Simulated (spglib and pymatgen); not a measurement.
## Ta4Ag2O11 in R-3c

Space group R-3c, hexagonal axes (No. 167); a = b = 6.2168 Å, c = 37.0218 Å, α = β = 90.00°, γ = 120.00°

```json
[
 {"atom": "Ta", "site": "18e", "symmetry": ".2", "x": "0.3638", "y": "0.3638", "z": "0.7500"},
 {"atom": "Ta", "site": "6b", "symmetry": "-3.", "x": "0.0000", "y": "0.0000", "z": "0.0000"},
 {"atom": "Ag", "site": "12c", "symmetry": "3.", "x": "0.0000", "y": "0.0000", "z": "0.1710"},
 {"atom": "O", "site": "36f", "symmetry": "1", "x": "0.2433", "y": "0.2763", "z": "0.0310"},
 {"atom": "O", "site": "18e", "symmetry": ".2", "x": "0.2487", "y": "0.2487", "z": "0.2500"},
 {"atom": "O", "site": "12c", "symmetry": "3.", "x": "0.0000", "y": "0.0000", "z": "0.0934"}
]
```

How many optical modes are there at Γ, of which symmetry, and which show in IR and Raman spectra?

Point group -3m, 34 atoms in the primitive cell, 102 modes. Γ = 7A1g + 9A2g + 16Eg + 8A1u + 10A2u + 18Eu. Acoustic: A2u + Eu. IR active: 9A2u + 17Eu. Raman active: 7A1g + 16Eg. Silent: 9A2g + 8A1u. (Labels as in phonopy's character tables, standard setting.)

Coordinates from mp-1203398 of the Materials Project (computed, not measured). By spglib and pymatgen, symprec 0.01 Å.
